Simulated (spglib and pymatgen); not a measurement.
Space group I4mm (No. 107); a = b = 4.1620 Å, c = 13.6115 Å, α = β = γ = 90.00°

```tsv
atom	site	symmetry	x	y	z
Ba	2a	4mm	0.0000	0.0000	0.6366
Ba	2a	4mm	0.0000	0.0000	0.3614
Sc	2a	4mm	0.0000	0.0000	0.9874
O	4b	2mm.	0.0000	0.5000	0.0060
O	2a	4mm	0.0000	0.0000	0.8382
F	2a	4mm	0.0000	0.0000	0.1645
```

### Question
Decompose the zone-centre vibrations into irreducible representations and say which are IR or Raman active.

### Answer
Point group 4mm, 7 atoms in the primitive cell, 21 modes. Γ = 6A1 + B1 + 7E. Acoustic: A1 + E. IR active: 5A1 + 6E. Raman active: 5A1 + B1 + 6E. Silent: none. (Labels as in phonopy's character tables, standard setting.)

Coordinates from mp-1228342 of the Materials Project (computed, not measured). Worked out with spglib and pymatgen to 0.01 Å.
